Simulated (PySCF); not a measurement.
Gas-phase reaction: 2 SnH₃F + 2 H₂O → SnH₂F₂ + Sn(OH)₂ + 3 H₂

Method: PySCF energies plus ideal-gas RRHO corrections (1 bar). † marks an energy on the PBE0/def2-TZVP geometry and frequencies. MP2 freezes the core. All species are closed-shell singlets. Sn: scalar-relativistic def2 core potential, no spin-orbit coupling. SnH₃F, SnH₂F₂, Sn(OH)₂: computed as isolated molecules; such fragments, hydroxides, amides, oligomers or adducts are transient or little studied in the gas. MP2 isn't extrapolated to the basis-set limit.

HF/def2-TZVP† gives ΔH°(298 K) = -23 kJ.

What do MP2/def2-SVP†, BLYP/def2-TZVP†, PBE0/def2-QZVP† give?

MP2/def2-SVP†: -47 kJ; BLYP/def2-TZVP†: -126 kJ; PBE0/def2-QZVP†: -43 kJ. For scale, ΔH°(298 K) is -23 kJ at this level, -67 kJ at ωB97M-V/def2-TZVP†, and runs from -126 to -23 kJ over the 18 levels computed.
